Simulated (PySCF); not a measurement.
Gas-phase reaction: BH2F + HCl + 2 BCl3 ⇌ 3 BHCl2 + ClF

Computed with PySCF and rigid-rotor harmonic-oscillator thermochemistry at 1 bar. † marks an energy on the PBE0/def2-TZVP geometry and frequencies; other levels use their own. 6-31G* has spherical d functions here. All species are closed-shell singlets. B3LYP is the form with VWN-RPA correlation. BH2F: computed as isolated molecules; such fragments, hydroxides, amides, oligomers or adducts are transient or little studied in the gas. The harmonic model lacks anharmonicity and excited electronic states, which grow with temperature; levels with a mode under 35 cm⁻¹ are left out.

```tsv
level	ΔE electronic, kJ	ΔH°(298 K), kJ	ΔS°(298 K), J/K	ΔG°(800 K), kJ
B3LYP/6-31G*	379	382	34	356
BLYP/def2-TZVP†	367	369	33	344
HF/def2-TZVP†	411	412	33	388
PBE/def2-TZVP†	376	378	33	353
PBE0/def2-QZVP†	392	394	33	369
PBE0/def2-SVP†	424	426	33	401
PBE0/def2-TZVP	393	395	33	370
r2SCAN/def2-TZVP†	400	401	33	377
ωB97X-V/def2-TZVP†	394	395	33	371
```
ΔH° is lowest at BLYP/def2-TZVP† and highest at PBE0/def2-SVP†. No reference value is set beside these.
